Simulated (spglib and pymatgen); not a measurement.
TbCo5P3: orthorhombic, a = 11.7306 Å, b = 3.6538 Å, c = 10.2762 Å, α = 90.00°, β = 90.00°, γ = 90.00°.

Task: Give the spacings of the planes (021) and (013) and the angle between them.

Result: d(021) = 1.799 Å, d(013) = 2.499 Å, angle between normals 36.8°; both lie in the zone [100].

Task: Give the spacings of the planes (123) and (332) and the angle between them.

Result: d(123) = 1.597 Å, d(332) = 1.134 Å, angle between normals 17.0°; both lie in the zone [-5 7 -3].

Task: Give the spacings of the planes (-2 1 1) and (231) and the angle between them.

Result: d(-2 1 1) = 2.969 Å, d(231) = 1.185 Å, angle between normals 43.8°; both lie in the zone [-1 2 -4].

Coordinates from mp-1196894 of the Materials Project (computed, not measured). Analysis: spglib and pymatgen, 0.01 Å.
